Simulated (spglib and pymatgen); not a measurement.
Space group I4₁/amd, origin choice 1 (No. 141); a = b = 6.8016 Å, c = 6.1334 Å, α = β = γ = 90.00°

| atom | site | symmetry | x | y | z |
|---|---|---|---|---|---|
| Sc | 4a | -4m2 | 0.0000 | 0.0000 | 0.0000 |
| V | 4b | -4m2 | 0.0000 | 0.0000 | 0.5000 |
| O | 16h | .m. | 0.3068 | 0.0000 | 0.0713 |

### Question
List the strongest reflections for Cu Kα1 radiation (λ = 1.54056 Å).

### Answer
Simulated powder pattern, Cu Kα1, λ = 1.54056 Å (kinematic, ideal powder, no thermal factors, no anomalous dispersion; the 30 strongest lines at most, above 1 %, up to 2θ = 90°):

| 2θ (°) | d (Å) | I/Imax (%) | hkl |
|---|---|---|---|
| 26.18 | 3.401 | 100 | (200) |
| 32.84 | 2.725 | 11 | (211) |
| 34.66 | 2.586 | 56 | (112) |
| 37.36 | 2.405 | 7.0 | (220) |
| 39.54 | 2.277 | 12 | (202) |
| 42.47 | 2.127 | 5.1 | (301) |
| 46.33 | 1.958 | 2.8 | (103) |
| 51.88 | 1.761 | 54 | (312) |
| 53.87 | 1.700 | 18 | (400) |
| 54.00 | 1.697 | 1.3 | (213) |
| 60.31 | 1.533 | 2.5 | (004) |
| 60.86 | 1.521 | 8.6 | (420) |
| 65.66 | 1.421 | 17 | (332) |
| 66.88 | 1.398 | 9.1 | (204) |
| 67.50 | 1.386 | 2.4 | (323) |
| 73.14 | 1.293 | 8.4 | (224) |
| 76.19 | 1.249 | 1.3 | (314) |
| 77.02 | 1.237 | 1.6 | (521) |
| 78.06 | 1.223 | 6.9 | (512) |
| 79.68 | 1.202 | 3.1 | (440) |
| 85.13 | 1.139 | 4.0 | (404) |
| 85.61 | 1.134 | 4.5 | (600) |
| 89.90 | 1.090 | 7.8 | (532) |

Coordinates from mp-19247 of the Materials Project (computed, not measured). By spglib and pymatgen, symprec 0.01 Å.
